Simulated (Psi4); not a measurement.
CCl$_{2}$F$_{2}$, charge -1, doublet, at the geometry of the source list (a state made from the parent by changing its charge; the spin is typed, not shown lowest) (a gas-phase anion, which may not be bound at this level); Psi4 with B3LYP/6-31G.

Psi4 was given this input:
```
memory 2 GB

molecule {
-1 2
F    -0.06370000   -0.92590000   -1.02210000
C    -0.00730000   -0.08000000    0.00410000
F    -0.09460000   -0.81350000    1.11140000
Cl   -1.37300000    1.04080000   -0.07470000
Cl    1.53870000    0.77860000   -0.01870000
}

set {
  basis 6-31g
  reference uks
  dft_spherical_points 590
}

energy('b3lyp')
print_variables()
```

Question: What does Psi4 print? Leave out banner, timings and long lists.

Answer: 
```
   => Loading Basis Set <=

    Name: 6-31G
    Role: ORBITAL
    Keyword: BASIS

         ---------------------------------------------------------
                                   SCF
               by Justin Turney, Rob Parrish, Andy Simmonett
                          and Daniel G. A. Smith
                              UKS Reference
         ---------------------------------------------------------

  ==> Geometry <==

    Molecular point group: c1
    Full point group: C1

    Geometry (in Angstrom), charge = -1, multiplicity = 2:

       Center              X                  Y                   Z               Mass
    ------------   -----------------  -----------------  -----------------  -----------------
         F           -0.086206379779    -1.172838997718    -1.009423636736    18.998403162730
         C           -0.029806379779    -0.326938997718     0.016776363264    12.000000000000
         F           -0.117106379779    -1.060438997718     1.124076363264    18.998403162730
         CL          -1.395506379779     0.793861002282    -0.062023636736    34.968852682000
         CL           1.516193620221     0.531661002282    -0.006023636736    34.968852682000

  Running in c1 symmetry.

  Rotational constants: A =      0.13637  B =      0.08741  C =      0.07338 [cm^-1]
  Rotational constants: A =   4088.31528  B =   2620.47842  C =   2199.81080 [MHz]
  Nuclear repulsion =  303.565313907180609

  Charge       = -1
  Multiplicity = 2
  Electrons    = 59
  Nalpha       = 30
  Nbeta        = 29

  ==> Algorithm <==

  SCF Algorithm Type is DF.
  DIIS enabled.
  MOM disabled.
  Fractional occupation disabled.
  Guess Type is SAD.
  Energy threshold   = 1.00e-06
  Density threshold  = 1.00e-06
  Integral threshold = 1.00e-12

  ==> Primary Basis <==

  Basis Set: 6-31G
    Blend: 6-31G
    Number of shells: 29
    Number of basis functions: 53
    Number of Cartesian functions: 53
    Spherical Harmonics?: false
    Max angular momentum: 1

  ==> DFT Potential <==

   => LibXC <=

    Version 7.1.2
    S. Lehtola, C. Steigemann, M. J. T. Oliveira, and M. A. L. Marques,  SoftwareX 7, 1–5 (2018) (10.1016/j.softx.2017.11.002)

   => Composite Functional: B3LYP <=

    B3LYP Hyb-GGA Exchange-Correlation Functional

    P. J. Stephens, F. J. Devlin, C. F. Chabalowski, and M. J. Frisch,  J. Phys. Chem. 98, 11623 (1994) (10.1021/j100096a001)

    Deriv               =              1
    GGA                 =           TRUE
    Meta                =          FALSE

    Exchange Hybrid     =           TRUE
    MP2 Hybrid          =          FALSE

   => Exchange Functionals <=

    0.0800   Slater exchange
    0.7200         Becke 88

   => Exact (HF) Exchange <=

    0.2000               HF

   => Correlation Functionals <=

    0.1900   Vosko, Wilk & Nusair (VWN5_RPA)
    0.8100   Lee, Yang & Parr

   => LibXC Density Thresholds  <==

    XC_HYB_GGA_XC_B3LYP:  1.00E-15

   => Molecular Quadrature <=

    Radial Scheme          =       TREUTLER
    Pruning Scheme         =           NONE
    Nuclear Scheme         =       TREUTLER

    Blocking Scheme        =         OCTREE
    BS radius alpha        =              1
    Pruning alpha          =              1
    Radial Points          =             75
    Spherical Points       =            590
    Total Points           =         205225
    Total Blocks           =           1594
    Max Points             =            256
    Max Functions          =             50
    Weights Tolerance      =       1.00E-15

   => Loading Basis Set <=

    Name: (6-31G AUX)
    Role: JKFIT
    Keyword: DF_BASIS_SCF

  ==> Integral Setup <==

  SCF_SUBTYPE=INCORE selected. In-core MEM_DF algorithm will be used.
  Using in-core AOs.

  ==> MemDFJK: Density-Fitted J/K Matrices <==

    J tasked:                   Yes
    K tasked:                   Yes
    wK tasked:                   No
    Algorithm:                 Core
    Schwarz Cutoff:           1E-12
    Mask sparsity (%):       4.5568
    Fitting Condition:        1E-10

   => Auxiliary Basis Set <=

  Basis Set: (6-31G AUX)
    Blend: CC-PVDZ-JKFIT
    Number of shells: 144
    Number of basis functions: 503
    Number of Cartesian functions: 503
    Spherical Harmonics?: false
    Max angular momentum: 3

  Minimum eigenvalue in the overlap matrix is 1.4190805795E-02.
  Reciprocal condition number of the overlap matrix is 3.5623402350E-03.
    Using symmetric orthogonalization.

  ==> Pre-Iterations <==

  SCF Guess: Superposition of Atomic Densities via on-the-fly atomic UHF (no occupation information).

   -------------------------
    Irrep   Nso     Nmo
   -------------------------
     A         53      53
   -------------------------
    Total      53      53
   -------------------------

  ==> Iterations <==

                           Total Energy        Delta E     RMS |[F,P]|

   @DF-UKS iter SAD: -1158.11623783545656   -1.15812e+03   0.00000e+00
   @DF-UKS iter   1: -1157.89857854464503    2.17659e-01   8.58588e-03 ADIIS/DIIS
   @DF-UKS iter   2: -1157.90727842728052   -8.69988e-03   9.01486e-03 ADIIS/DIIS
   @DF-UKS iter   3: -1157.99190669258110   -8.46283e-02   1.37178e-03 ADIIS/DIIS
   @DF-UKS iter   4: -1157.99433883063284   -2.43214e-03   2.10970e-04 ADIIS/DIIS
   @DF-UKS iter   5: -1157.99439024780554   -5.14172e-05   5.47326e-05 DIIS
   @DF-UKS iter   6: -1157.99439473909024   -4.49128e-06   1.71161e-05 DIIS
   @DF-UKS iter   7: -1157.99439533880604   -5.99716e-07   2.05992e-06 DIIS
   @DF-UKS iter   8: -1157.99439535825672   -1.94507e-08   4.23683e-07 DIIS
  Energy and wave function converged.

  ==> Post-Iterations <==

   Electrons on quadrature grid:
      Nalpha   =   30.0000001589 ; deviation = 1.589e-07
      Nbeta    =   29.0000001689 ; deviation = 1.689e-07
      Ntotal   =   59.0000003278 ; deviation = 3.278e-07

   @Spin Contamination Metric:   1.717848115E-03
   @S^2 Expected:                7.500000000E-01
   @S^2 Observed:                7.517178481E-01
   @S   Expected:                5.000000000E-01
   @S   Observed:                5.000000000E-01

    Orbital Energies [Eh]
    ---------------------

    Alpha Occupied:

       1A   -101.297829     2A   -101.297783     3A    -24.529653
       4A    -24.529630     5A    -10.162086     6A     -9.234441
       7A     -9.234372     8A     -6.997002     9A     -6.996954
      10A     -6.987726    11A     -6.987682    12A     -6.987427
      13A     -6.987383    14A     -1.112753    15A     -1.038364
      16A     -0.675618    17A     -0.621646    18A     -0.465197
      19A     -0.380410    20A     -0.344296    21A     -0.340563
      22A     -0.252425    23A     -0.235043    24A     -0.229466
      25A     -0.167452    26A     -0.134536    27A     -0.122687
      28A     -0.104978    29A     -0.091460    30A      0.149418

    Alpha Virtual:

      31A      0.259364    32A      0.351668    33A      0.377750
      34A      0.533392    35A      0.590660    36A      0.615335
      37A      0.622180    38A      0.639413    39A      0.651125
      40A      0.682652    41A      0.751714    42A      0.774438
      43A      0.806094    44A      0.907100    45A      1.216753
      46A      1.365393    47A      1.405182    48A      1.418188
      49A      1.471745    50A      1.592830    51A      1.663569
      52A      2.202643    53A      2.403977

    Beta Occupied:

       1A   -101.296103     2A   -101.296056     3A    -24.529220
       4A    -24.529198     5A    -10.145310     6A     -9.232602
       7A     -9.232531     8A     -6.992715     9A     -6.992665
      10A     -6.986547    11A     -6.986501    12A     -6.986128
      13A     -6.986084    14A     -1.110445    15A     -1.036292
      16A     -0.655670    17A     -0.610701    18A     -0.459915
      19A     -0.372786    20A     -0.335361    21A     -0.324331
      22A     -0.252410    23A     -0.228661    24A     -0.217914
      25A     -0.155405    26A     -0.128424    27A     -0.117572
      28A     -0.100028    29A     -0.084191

    Beta Virtual:

      30A      0.256248    31A      0.280661    32A      0.374523
      33A      0.382214    34A      0.539060    35A      0.598721
      36A      0.625271    37A      0.635828    38A      0.644337
      39A      0.657638    40A      0.685493    41A      0.759619
      42A      0.785707    43A      0.812410    44A      0.914607
      45A      1.237455    46A      1.370494    47A      1.405236
      48A      1.419682    49A      1.473730    50A      1.593345
      51A      1.664606    52A      2.205588    53A      2.407000

    Final Occupation by Irrep:
              A
    DOCC [    29 ]
    SOCC [     1 ]
    NA   [    30 ]
    NB   [    29 ]

  @DF-UKS Final Energy: -1157.99439535825672

   => Energetics <=

    Nuclear Repulsion Energy =            303.5653139071806095
    One-Electron Energy =               -2218.4712732184170818
    Two-Electron Energy =                 824.0879021698773386
    DFT Exchange-Correlation Energy =     -67.1763382168976477
    Empirical Dispersion Energy =           0.0000000000000000
    VV10 Nonlocal Energy =                  0.0000000000000000
    Total Energy =                      -1157.9943953582567246

  UHF NO Occupations:
  HONO-2 :   28  A 1.9997934
  HONO-1 :   29  A 1.9995367
  HONO-0 :   30  A 1.0000000
  LUNO+0 :   31  A 0.0004633
  LUNO+1 :   32  A 0.0002066
  LUNO+2 :   33  A 0.0001391
  LUNO+3 :   34  A 0.0000148

Computation Completed

Properties will be evaluated at   0.000000,   0.000000,   0.000000 [a0]

Properties computed using the SCF density matrix

 Multipole Moments:

 ------------------------------------------------------------------------------------
     Multipole            Electronic (a.u.)      Nuclear  (a.u.)        Total (a.u.)
 ------------------------------------------------------------------------------------

 L = 1.  Multiply by 2.5417464519 to convert [e a0] to [Debye]
 Dipole X            :         -0.1508689            0.0813149           -0.0695540
 Dipole Y            :         -1.6516238            0.8933456           -0.7582782
 Dipole Z            :          0.0848161           -0.0458654            0.0389507
 Magnitude           :                                                    0.7624570

 ------------------------------------------------------------------------------------

  Variable Map:
  ----------------------------------------------------------------------------
  "CURRENT ENERGY"              =>   -1157.994395358257
  "CURRENT REFERENCE ENERGY"    =>   -1157.994395358257
  "DD SOLVATION ENERGY"         =>       0.000000000000
  "DFT FUNCTIONAL TOTAL ENERGY" =>   -1157.994395358257
  "DFT TOTAL ENERGY"            =>   -1157.994395358257
  "DFT VV10 ENERGY"             =>       0.000000000000
  "DFT XC ENERGY"               =>     -67.176338216898
  "GRID ELECTRONS ALPHA"        =>      30.000000158917
  "GRID ELECTRONS BETA"         =>      29.000000168917
  "GRID ELECTRONS TOTAL"        =>      59.000000327834
  "NUCLEAR REPULSION ENERGY"    =>     303.565313907181
  "ONE-ELECTRON ENERGY"         =>   -2218.471273218417
  "PCM POLARIZATION ENERGY"     =>       0.000000000000
  "PE ENERGY"                   =>       0.000000000000
  "SCF ITERATION ENERGY"        =>   -1157.994395358257
  "SCF ITERATIONS"              =>       8.000000000000
  "SCF TOTAL ENERGY"            =>   -1157.994395358257
  "TWO-ELECTRON ENERGY"         =>     824.087902169877
  "XC GRID RADIAL POINTS"       =>      75.000000000000
  "XC GRID SPHERICAL POINTS"    =>     590.000000000000
  "XC GRID TOTAL POINTS"        =>  205225.000000000000

  Array Variable Map:
  ----------------------------------------------------------------------------
  "CURRENT DIPOLE"              =>      -0.069554016422 ... 0.038950701833 1 by 3
  "SCF DIPOLE"                  =>      -0.069554016422 ... 0.038950701833 1 by 3
  "SCF TOTAL ENERGIES"          =>   -1158.116237835457 ... -1157.994395358257 1 by 9
```
